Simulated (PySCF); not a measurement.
Gas-phase reaction: 3 H2BNH2 + 2 B ⇌ borazine + 2 BH3

Energies from PySCF, thermal terms from the rigid-rotor harmonic-oscillator model, ideal gas at 1 bar. † marks an energy on the PBE0/def2-TZVP geometry and frequencies; other levels use their own. 6-31G* has spherical d functions here. Open shells (unrestricted): B (multiplicity 2); the rest are closed-shell singlets. Spin-orbit splitting is ignored; it lowers the true energy and changes the entropy of B. B3LYP is the form with VWN-RPA correlation. H2BNH2: computed as isolated molecules; such fragments, hydroxides, amides, oligomers or adducts are transient or little studied in the gas.

```csv
level,"ΔH°(298 K), kJ"
B3LYP/6-31G*,-1237
BLYP/def2-TZVP†,-1154
HF/def2-TZVP†,___
M06-2X/def2-TZVP†,-1231
PBE/def2-SVP,___
PBE0/def2-SVP†,-1258
PBE0/def2-TZVP,___
LDA/def2-TZVP†,-1339
ωB97M-V/def2-TZVP†,___
ωB97X-V/def2-TZVP†,-1210
```

Task: Some entries are withheld; supply them.

Result: 
- HF/def2-TZVP†, ΔH°(298 K), kJ: -1056
- PBE/def2-SVP, ΔH°(298 K), kJ: -1248
- PBE0/def2-TZVP, ΔH°(298 K), kJ: -1216
- ωB97M-V/def2-TZVP†, ΔH°(298 K), kJ: -1211
